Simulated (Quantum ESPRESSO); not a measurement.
A self-consistent single point of YbBPd3 (Pm-3m, 5 atoms in the cell) with Quantum ESPRESSO

Method of the run: PBEsol, SSSP 1.1.2 efficiency (PBE) pseudopotentials (plane waves; Quantum ESPRESSO).

Input as run:

```fortran
&CONTROL
  calculation = 'scf'
  prefix = 'run'
  outdir = './out'
  pseudo_dir = './'
  tprnfor = .true.
  tstress = .true.
/
&SYSTEM
  ibrav = 0
  nat = 5
  ntyp = 3
  ecutwfc = 60
  ecutrho = 480
  occupations = 'smearing'
  smearing = 'cold'
  degauss = 0.0099958
  input_dft = 'pbesol'
/
&ELECTRONS
  conv_thr = 1.0e-11
/
ATOMIC_SPECIES
Yb   173.0540  Yb.GGA-PBE-paw-v1.0.UPF
B     10.8100  b_pbe_v1.4.uspp.F.UPF
Pd   106.4200  Pd_ONCV_PBE-1.0.oncvpsp.upf
ATOMIC_POSITIONS {crystal}
Yb    0.00000000    0.00000000    0.00000000
B     0.50000000    0.50000000    0.50000000
Pd    0.50000000    0.00000000    0.50000000
Pd    0.00000000    0.50000000    0.50000000
Pd    0.50000000    0.50000000    0.00000000
K_POINTS {automatic}
5 5 5  0 0 0
CELL_PARAMETERS {angstrom}
   4.26610700     0.00000000     0.00000000
   0.00000000     4.26610700     0.00000000
   0.00000000     0.00000000     4.26610700
```

Log, with long lists cut:

```
     Message from routine setup:
     using ibrav=0 with symmetry is DISCOURAGED, use correct ibrav instead
     G-vector sticks info
     --------------------
     sticks:   dense  smooth     PW     G-vecs:    dense   smooth      PW
     Sum        2477    1237    357                93165    32987    5041

     bravais-lattice index     =            0
     lattice parameter (alat)  =       8.0618  a.u.
     unit-cell volume          =     523.9524 (a.u.)^3
     number of atoms/cell      =            5
     number of atomic types    =            3
     number of electrons       =        81.00
     number of Kohn-Sham states=           49
     kinetic-energy cutoff     =      60.0000  Ry
     charge density cutoff     =     480.0000  Ry
     scf convergence threshold =      1.0E-11
     mixing beta               =       0.7000
     number of iterations used =            8  plain     mixing
     Exchange-correlation= PBESOL
                           (   1   4  10   8   0   0   0)

     crystal axes: (cart. coord. in units of alat)
               a(1) = (   1.000000   0.000000   0.000000 )
               a(2) = (   0.000000   1.000000   0.000000 )
               a(3) = (   0.000000   0.000000   1.000000 )

     reciprocal axes: (cart. coord. in units 2 pi/alat)
               b(1) = (  1.000000  0.000000  0.000000 )
               b(2) = (  0.000000  1.000000  0.000000 )
               b(3) = (  0.000000  0.000000  1.000000 )

     ./Yb.GGA-PBE-paw-v1.0.UPF
     Pseudo is Projector augmented-wave + core cor, Zval = 24.0
     Shape of augmentation charge: BESSEL
     Using radial grid of 1117 points,  8 beta functions with:
     Q(r) pseudized with 0 coefficients

     ./b_pbe_v1.4.uspp.F.UPF
     Pseudo is Ultrasoft + core correction, Zval =  3.0
     Using radial grid of  781 points,  4 beta functions with:
     Q(r) pseudized with  8 coefficients,  rinner =    1.100   1.100   1.100

     ./Pd_ONCV_PBE-1.0.oncvpsp.upf
     Pseudo is Norm-conserving, Zval = 18.0
     Using radial grid of 1410 points,  6 beta functions with:

     atomic species   valence    mass     pseudopotential
     Yb               24.00   173.05400     Yb( 1.00)
     B                 3.00    10.81000     B ( 1.00)
     Pd               18.00   106.42000     Pd( 1.00)

     48 Sym. Ops., with inversion, found

   Cartesian axes

     site n.     atom                  positions (alat units)
         1        Yb     tau(   1) = (   0.0000000   0.0000000   0.0000000  )
         2        B      tau(   2) = (   0.5000000   0.5000000   0.5000000  )
         3        Pd     tau(   3) = (   0.5000000   0.0000000   0.5000000  )
         4        Pd     tau(   4) = (   0.0000000   0.5000000   0.5000000  )
         5        Pd     tau(   5) = (   0.5000000   0.5000000   0.0000000  )

     number of k points=    10  Marzari-Vanderbilt smearing, width (Ry)=  0.0100
                       cart. coord. in units 2pi/alat
        k(    1) = (   0.0000000   0.0000000   0.0000000), wk =   0.0160000
        k(    2) = (   0.0000000   0.0000000   0.2000000), wk =   0.0960000
        k(    3) = (   0.0000000   0.0000000   0.4000000), wk =   0.0960000
   [... 7 lines left out ...]

     Dense  grid:    93165 G-vectors     FFT dimensions: (  60,  60,  60)

     Smooth grid:    32987 G-vectors     FFT dimensions: (  40,  40,  40)

     Initial potential from superposition of free atoms

     starting charge      80.9946, renormalised to      81.0000

     Self-consistent Calculation

     iteration #  1     ecut=    60.00 Ry     beta= 0.70
     Davidson diagonalization with overlap
     ethr =  1.00E-02,  avg # of iterations =  3.5

     Threshold (ethr) on eigenvalues was too large:
     Diagonalizing with lowered threshold

     Davidson diagonalization with overlap
     ethr =  4.13E-04,  avg # of iterations =  3.4

     total energy              =   -1767.62897981 Ry
     estimated scf accuracy    <       0.31348785 Ry

     iteration #  2     ecut=    60.00 Ry     beta= 0.70
     Davidson diagonalization with overlap
     ethr =  3.87E-04,  avg # of iterations =  8.3

     total energy              =   -1765.02113431 Ry
     estimated scf accuracy    <     103.22396353 Ry

     iteration #  3     ecut=    60.00 Ry     beta= 0.70
     Davidson diagonalization with overlap
     ethr =  3.87E-04,  avg # of iterations =  5.9

     total energy              =   -1767.91993266 Ry
     estimated scf accuracy    <       0.21850184 Ry

   [... 18 blocks of this kind left out ...]

     iteration # 22     ecut=    60.00 Ry     beta= 0.70
     Davidson diagonalization with overlap
     ethr =  1.89E-13,  avg # of iterations =  1.5

     total energy              =   -1767.97484979 Ry
     estimated scf accuracy    <          8.3E-10 Ry

     iteration # 23     ecut=    60.00 Ry     beta= 0.70
     Davidson diagonalization with overlap
     ethr =  1.89E-13,  avg # of iterations =  1.0

     End of self-consistent calculation

          k = 0.0000 0.0000 0.0000 (  4067 PWs)   bands (ev):

   -67.1099 -67.0943 -67.0943 -33.4734 -32.9703 -32.9703 -32.9703 -32.5941
   -32.5941 -32.5941 -32.5871 -32.5871 -32.5871  -5.7315  -5.7315  -5.7315
     7.5684  11.9802  12.9895  12.9895  12.9895  13.2270  13.2270  15.0213
    15.0213  15.0213  15.2078  15.2078  16.4565  16.4565  16.4565  16.4705
    16.4918  16.4918  16.4918  17.9069  17.9069  17.9069  17.9484  18.0058
    18.0058  18.0058  20.8129  20.8129  23.6847  24.0948  24.0948  24.0948
    24.6949

          k = 0.0000 0.0000 0.2000 (  4096 PWs)   bands (ev):

   -67.1086 -67.0956 -67.0943 -33.4754 -32.9690 -32.9690 -32.9675 -32.5947
   -32.5942 -32.5942 -32.5883 -32.5883 -32.5873  -5.7537  -5.7332  -5.7332
     7.8442  12.2940  13.0826  13.1104  13.1104  13.3776  13.4833  14.0633
    14.8946  14.9796  14.9796  15.2101  15.4179  15.4179  16.2575  16.2717
    16.4570  17.6566  17.6566  17.9187  17.9250  17.9250  17.9601  17.9995
    18.0576  18.0576  20.7852  21.5008  22.8075  22.8075  23.5911  23.9960
    24.5236

   [... 8 blocks of this kind left out ...]

     the Fermi energy is    18.0981 ev

!    total energy              =   -1767.97484979 Ry
     estimated scf accuracy    <          5.4E-13 Ry
     smearing contrib. (-TS)   =       0.01121107 Ry
     internal energy E=F+TS    =   -1767.98606087 Ry

     The total energy is F=E-TS. E is the sum of the following terms:
     one-electron contribution =    -592.56701320 Ry
     hartree contribution      =     309.21025736 Ry
     xc contribution           =    -114.51958378 Ry
     ewald contribution        =    -893.91625524 Ry
     one-center paw contrib.   =    -476.19346600 Ry

     convergence has been achieved in  23 iterations

     Forces acting on atoms (cartesian axes, Ry/au):

     atom    1 type  1   force =     0.00000000    0.00000000    0.00000000
   [... zero for the other atoms too ...]

     Total force =     0.000000     Total SCF correction =     0.000000

          total   stress  (Ry/bohr**3)                   (kbar)     P=      -30.06
  -0.00020437   0.00000000   0.00000000          -30.06        0.00        0.00
   0.00000000  -0.00020437   0.00000000            0.00      -30.06        0.00
   0.00000000   0.00000000  -0.00020437            0.00        0.00      -30.06

   JOB DONE.
```

The run converged in 23 iterations.

The starting cell comes from a database of computed structures (which also holds hypothetical and non-ambient phases and stackings), without a prior relaxation at this level. Its lattice was rescaled by a random factor within 2.5 % of one. Spin polarisation is off. With a pressure of about -3 GPa the cell is away from its equilibrium volume at this level.

Cost on one core of a shared machine: roughly 3 min.
